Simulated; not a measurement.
Input for the program: R-CCSD(T)/cc-pV(D+d)Z on CH6AlNO (SMILES C[O][AlH][NH2]). Files ending in .json are basis or fitting sets from the Basis Set Exchange.

Input for the program:
```yaml
crystal:
  periodic: [false, false, false]
  atoms:
    - {symbol: C, position_ang: [-1.76975903, -0.08541399, 0.16710836]}
    - {symbol: O, position_ang: [-0.79860838, 0.66549810, -0.51336186]}
    - {symbol: Al, position_ang: [0.88665923, 0.68706241, -0.62156047]}
    - {symbol: N, position_ang: [1.86791555, -0.46988550, 0.29100723]}
    - {symbol: H, position_ang: [-2.38157565, 0.57132246, 0.79271730]}
    - {symbol: H, position_ang: [-1.33188188, -0.85565761, 0.81356018]}
    - {symbol: H, position_ang: [-2.43086268, -0.58254242, -0.54909599]}
    - {symbol: H, position_ang: [1.56033086, 1.75428867, -1.54825480]}
    - {symbol: H, position_ang: [2.87528477, -0.49650768, 0.26020362]}
    - {symbol: H, position_ang: [1.52249722, -1.18816442, 0.90767642]}
basis:
  gaussian:
    orbitals: cc-pV_D+d_Z.json
magnetization: {spin_polarized: false}
correlation: {method: ccsd_t, electrons: outside_noble_gas}
scf: {lower_state_search: off}
```

Program output:

```
WARN dft: RAYON_NUM_THREADS=1 ignored (pool sized by the plan → 1); use --threads N
Functional definition: HF
these checks for a lower state are left out or cut short: stability, starts, cluster_reference, orbital_swaps, neighbouring_geometries, increment
integrals: 0.11 GiB planned
899 factors; integrals over basis functions are off by at most 1.4e-3 eV
mean field: 0.24 GiB planned
mean field evaluation 1: about -11225.3478 eV, gradient 4.4e1 eV
mean field evaluation 2: about -11225.4332 eV, gradient 4.4e1 eV
mean field evaluation 4: about -11229.5335 eV, gradient 3.2e0 eV
mean field evaluation 8: about -11229.5755 eV, gradient 2.9e-4 eV
mean field -11229.57545723 eV, -412.6792863736 hartree, gradient 6.2e-7 eV, S^2 0.000000; 0 other end points of the search recorded, 0 dependent functions left out
8 core orbitals not correlated
reference -11229.57545723 eV, -412.6792863736 hartree; 12, 12 occupied and 75, 75 virtual orbitals, 899 factors
second order -15.40973510 eV of doubles, -0.00000000 eV of singles
coupled cluster: 0.32 GiB planned
cycle   1  -15.98342990 eV  change   -5.7e-1 eV  update   9.2e-2
cycle   2  -16.39436214 eV  change   -4.1e-1 eV  update   2.7e-2
cycle   3  -16.50668273 eV  change   -1.1e-1 eV  update   1.6e-2
cycle   4  -16.50254196 eV  change    4.1e-3 eV  update   4.1e-3
cycle   5  -16.50090272 eV  change    1.6e-3 eV  update   1.8e-3
cycle   6  -16.50119359 eV  change   -2.9e-4 eV  update   5.5e-4
cycle   7  -16.50087467 eV  change    3.2e-4 eV  update   1.7e-4
cycle   8  -16.50081730 eV  change    5.7e-5 eV  update   4.8e-5
cycle   9  -16.50082264 eV  change   -5.3e-6 eV  update   1.6e-5
perturbative correction -0.39300324 eV, -0.0144426027 hartree
Total energy: -11246.46928311 eV, -413.3001230237 hartree
Checks for a lower state left out: stability, starts, cluster_reference, orbital_swaps, neighbouring_geometries, increment
```

Self-consistency was reached.

Cost: very roughly 7 core-seconds.
